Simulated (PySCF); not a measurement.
Gas-phase reaction: 2 Si2H5 + 3 C4H10 (n-butane) ⇌ 4 (CH3)3Si + 4 H

Method: PySCF energies plus ideal-gas RRHO corrections (1 bar). † marks an energy on the PBE0/def2-TZVP geometry and frequencies; other levels use their own. 6-31G* has spherical d functions here. Open shells (unrestricted): Si2H5 (multiplicity 2), (CH3)3Si (multiplicity 2), H (multiplicity 2); the rest are closed-shell singlets. B3LYP is the form with VWN-RPA correlation. Si2H5, (CH3)3Si: computed as isolated molecules; such fragments, hydroxides, amides, oligomers or adducts are transient or little studied in the gas.

r2SCAN/def2-TZVP† gives ΔH°(298 K) = 840 kJ.

Task: What do B3LYP/6-31G*, BLYP/def2-TZVP†, PBE0/def2-SVP† give?

Result: B3LYP/6-31G*: 991 kJ; BLYP/def2-TZVP†: 891 kJ; PBE0/def2-SVP†: 921 kJ. For scale, ΔH°(298 K) is 840 kJ at this level, 895 kJ at ωB97M-V/def2-TZVP†, and runs from 692 to 1688 kJ over the 18 levels computed.
